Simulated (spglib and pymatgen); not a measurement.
# Eu2ZnGe3 in Fmmm

```cif
data_Eu16Ge24Zn8
_chemical_formula_sum 'Eu16 Zn8 Ge24'
_space_group_name_H-M_alt 'Fmmm'
_space_group_IT_number 69
_space_group_name_Hall '-F 2 2'
_cell_length_a 8.52434
_cell_length_b 8.82266
_cell_length_c 14.81050
_cell_angle_alpha 90.000
_cell_angle_beta 90.000
_cell_angle_gamma 90.000
loop_
_space_group_symop_operation_xyz
  'x, y, z'
  '-x, -y, -z'
  '-x, -y, z'
  'x, y, -z'
  'x, -y, -z'
  '-x, y, z'
  '-x, y, -z'
  'x, -y, z'
  'x, y+1/2, z+1/2'
  '-x, -y+1/2, -z+1/2'
  '-x, -y+1/2, z+1/2'
  'x, y+1/2, -z+1/2'
  'x, -y+1/2, -z+1/2'
  '-x, y+1/2, z+1/2'
  '-x, y+1/2, -z+1/2'
  'x, -y+1/2, z+1/2'
  'x+1/2, y, z+1/2'
  '-x+1/2, -y, -z+1/2'
  '-x+1/2, -y, z+1/2'
  'x+1/2, y, -z+1/2'
  'x+1/2, -y, -z+1/2'
  '-x+1/2, y, z+1/2'
  '-x+1/2, y, -z+1/2'
  'x+1/2, -y, z+1/2'
  'x+1/2, y+1/2, z'
  '-x+1/2, -y+1/2, -z'
  '-x+1/2, -y+1/2, z'
  'x+1/2, y+1/2, -z'
  'x+1/2, -y+1/2, -z'
  '-x+1/2, y+1/2, z'
  '-x+1/2, y+1/2, -z'
  'x+1/2, -y+1/2, z'
loop_
_atom_site_label
_atom_site_type_symbol
_atom_site_symmetry_multiplicity
_atom_site_Wyckoff_symbol
_atom_site_fract_x
_atom_site_fract_y
_atom_site_fract_z
_atom_site_occupancy
Eu1 Eu 8 h 0.00000 0.24463 0.00000 1
Eu2 Eu 8 f 0.25000 0.25000 0.25000 1
Zn1 Zn 8 i 0.00000 0.00000 0.33354 1
Ge1 Ge 8 i 0.00000 0.00000 0.16889 1
Ge2 Ge 16 n 0.25396 0.00000 0.08433 1
```

Task: Do the factor-group analysis of the Γ-point phonons.

Result: Point group mmm, 12 atoms in the primitive cell, 36 modes. Γ = 5Ag + 3B1g + 5B2g + 5B3g + Au + 6B1u + 5B2u + 6B3u. Acoustic: B1u + B2u + B3u. IR active: 5B1u + 4B2u + 5B3u. Raman active: 5Ag + 3B1g + 5B2g + 5B3g. Silent: Au. (Labels as in phonopy's character tables, standard setting.)

Structure: Materials Project mp-1102838, relaxed with DFT. Analysis: spglib and pymatgen, 0.01 Å.
